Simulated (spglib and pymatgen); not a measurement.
## Zr(TiGa2)2 in I4/mmm

Space group I4/mmm (No. 139); a = b = 6.5241 Å, c = 5.4431 Å, α = β = γ = 90.00°

```json
[
 {"atom": "Zr", "site": "2a", "symmetry": "4/mmm", "x": "0.0000", "y": "0.0000", "z": "0.0000"},
 {"atom": "Ti", "site": "4d", "symmetry": "-4m2", "x": "0.0000", "y": "0.5000", "z": "0.2500"},
 {"atom": "Ga", "site": "8h", "symmetry": "m.2m", "x": "0.3047", "y": "0.3047", "z": "0.0000"}
]
```

Problem. What layers does a cut along (001) meet, and what is the surface unit cell?

Solution. Surface mesh 6.524 Å × 6.524 Å, angle 90.0°, area 42.56 Å². The stacking repeats (up to a lateral shift) every 2.722 Å. Layers (atoms within 0.1 Å grouped), per mesh:

```json
[
 {"layer": "1", "height (Å)": "0.00", "atoms": "Ga4 Zr", "gap to next (Å)": "1.36"},
 {"layer": "2", "height (Å)": "1.36", "atoms": "Ti2", "gap to next (Å)": "1.36"}
]
```

Structure: Materials Project mp-1025304, relaxed with DFT. By spglib and pymatgen, symprec 0.01 Å.
